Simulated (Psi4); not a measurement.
Br₄Ge, singlet, at a GFN2-xTB geometry; HF/STO-3G (Psi4).

Here is a job for Psi4.
```
memory 2 GB

molecule mol {
0 1
  Br    2.025357   -0.868343    0.820539
  Ge    0.000000    0.000000   -0.000000
  Br   -1.126720   -1.661927   -1.223876
  Br   -1.342950    0.692710    1.801669
  Br    0.444314    1.837561   -1.398332
}

set basis sto-3g
set reference rhf

energy('scf')
print_variables()
```

Q: Predict the main parts of the log of this Psi4 run.

A: 
```
   => Loading Basis Set <=

    Name: STO-3G
    Role: ORBITAL
    Keyword: BASIS

         ---------------------------------------------------------
                                   SCF
               by Justin Turney, Rob Parrish, Andy Simmonett
                          and Daniel G. A. Smith
                              RHF Reference
         ---------------------------------------------------------

  ==> Geometry <==

    Molecular point group: c1
    Full point group: C1

    Geometry (in Angstrom), charge = 0, multiplicity = 1:

       Center              X                  Y                   Z               Mass
    ------------   -----------------  -----------------  -----------------  -----------------
         BR           2.025356797435    -0.868343202565     0.820539000000    78.918337600000
         GE          -0.000000202565    -0.000000202565    -0.000000000000    73.921177761000
         BR          -1.126720202565    -1.661927202565    -1.223876000000    78.918337600000
         BR          -1.342950202565     0.692709797435     1.801669000000    78.918337600000
         BR           0.444313797435     1.837560797435    -1.398332000000    78.918337600000

  Running in c1 symmetry.

  Rotational constants: A =      0.01449  B =      0.01449  C =      0.01449 [cm^-1]
  Rotational constants: A =    434.30482  B =    434.30471  C =    434.30463 [MHz]
  Nuclear repulsion = 2021.086056578438047

  Charge       = 0
  Multiplicity = 1
  Electrons    = 172
  Nalpha       = 86
  Nbeta        = 86

  ==> Algorithm <==

  SCF Algorithm Type is DF.
  DIIS enabled.
  MOM disabled.
  Fractional occupation disabled.
  Guess Type is SAD.
  Energy threshold   = 1.00e-06
  Density threshold  = 1.00e-06
  Integral threshold = 1.00e-12

  ==> Primary Basis <==

  Basis Set: STO-3G
    Blend: STO-3G
    Number of shells: 40
    Number of basis functions: 90
    Number of Cartesian functions: 95
    Spherical Harmonics?: true
    Max angular momentum: 2

   => Loading Basis Set <=

    Name: (STO-3G AUX)
    Role: JKFIT
    Keyword: DF_BASIS_SCF

  ==> Integral Setup <==

  SCF_SUBTYPE=INCORE selected. In-core MEM_DF algorithm will be used.
  Using in-core AOs.

  ==> MemDFJK: Density-Fitted J/K Matrices <==

    J tasked:                   Yes
    K tasked:                   Yes
    wK tasked:                   No
    Algorithm:                 Core
    Schwarz Cutoff:           1E-12
    Mask sparsity (%):      38.5679
[...]
   -------------------------
    Total      90      90
   -------------------------

  ==> Iterations <==

                           Total Energy        Delta E     RMS |[F,P]|

   @DF-RHF iter SAD: -12222.76889170068898   -1.22228e+04   0.00000e+00
   @DF-RHF iter   1: -12230.56846149578632   -7.79957e+00   5.30110e-03 DIIS/ADIIS
   @DF-RHF iter   2: -12230.63265433379092   -6.41928e-02   4.70918e-04 DIIS/ADIIS
   @DF-RHF iter   3: -12230.63455021286245   -1.89588e-03   1.28241e-04 DIIS/ADIIS
   @DF-RHF iter   4: -12230.63472285220087   -1.72639e-04   4.16054e-05 DIIS
   @DF-RHF iter   5: -12230.63474557968948   -2.27275e-05   4.65665e-06 DIIS
   @DF-RHF iter   6: -12230.63474585775293   -2.78063e-07   4.13318e-07 DIIS
  Energy and wave function converged.

  ==> Post-Iterations <==

    Orbital Energies [Eh]
    ---------------------

    Doubly Occupied:

[...]
    Virtual:

[...]
      90A      0.274731

    Final Occupation by Irrep:
              A
    DOCC [    86 ]
    NA   [    86 ]
    NB   [    86 ]

  @DF-RHF Final Energy: -12230.63474585775293

   => Energetics <=

    Nuclear Repulsion Energy =           2021.0860565784380469
    One-Electron Energy =              -21165.0815682152860973
    Two-Electron Energy =                6913.3607657790953454
    Total Energy =                     -12230.6347458577511134

Computation Completed

Properties will be evaluated at   0.000000,   0.000000,   0.000000 [a0]

Properties computed using the SCF density matrix

 Multipole Moments:

 ------------------------------------------------------------------------------------
     Multipole            Electronic (a.u.)      Nuclear  (a.u.)        Total (a.u.)
 ------------------------------------------------------------------------------------

 L = 1.  Multiply by 2.5417464519 to convert [e a0] to [Debye]
 Dipole X            :         -0.0000011            0.0000003           -0.0000008
 Dipole Y            :         -0.0000012            0.0000003           -0.0000009
 Dipole Z            :          0.0000001            0.0000000            0.0000001
 Magnitude           :                                                    0.0000012

 ------------------------------------------------------------------------------------

  Variable Map:
  ----------------------------------------------------------------------------
[...]
  Array Variable Map:
  ----------------------------------------------------------------------------
[...]
[...]
```
